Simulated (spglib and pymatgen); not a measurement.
Space group C2/c (No. 15); a = 7.801 Å, b = 9.917 Å, c = 12.160 Å, α = γ = 90.00°, β = 105.39°

```
atom  site  symmetry       x       y       z
----  ----  --------  ------  ------  ------
Pr      4e         2  0.0000  0.0321  0.7500
Sc      8f         1  0.0473  0.2497  0.0245
Sc      4e         2  0.0000  0.4258  0.2500
B       8f         1  0.2460  0.0243  0.5004
B       8f         1  0.2980  0.1970  0.2738
O       8f         1  0.1602  0.2712  0.2047
O       8f         1  0.0979  0.0890  0.4323
O       8f         1  0.2981  0.0585  0.2609
O       8f         1  0.2516  0.3844  0.0036
O       8f         1  0.0701  0.2334  0.6491
O       8f         1  0.1120  0.4043  0.4319
```

Q: Decompose the zone-centre vibrations into irreducible representations and say which are IR or Raman active.

A: Point group 2/m, 40 atoms in the primitive cell, 120 modes. Γ = 29Ag + 31Bg + 29Au + 31Bu. Acoustic: Au + 2Bu. IR active: 28Au + 29Bu. Raman active: 29Ag + 31Bg. Silent: none. (Labels as in phonopy's character tables, standard setting.)

Coordinates from mp-18677 of the Materials Project (computed, not measured). Analysis: spglib and pymatgen, 0.01 Å.
